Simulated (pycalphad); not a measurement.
**Effect of Li content in Mg-Li**

Source of the numbers: pycalphad with the COST 507 light-alloy database (1999); pressure 1 atm. These are 1990s assessments: newer ones move some temperatures and phases. Phase fractions are per mole of atoms.

**Question.** One of these alloys has its liquidus at 647 °C, its solidus at 646 °C, and holds hcp 1.00 at 257 °C. Which?
A. Mg-1.34Li (at.%)
B. Mg-5.36Li (at.%)
C. Mg-4.02Li (at.%)

**Answer.** A, Mg-1.34Li (at.%). The others: Mg-4.02Li (at.%), liquidus 641, solidus 639; Mg-5.36Li (at.%), liquidus 639, solidus 635
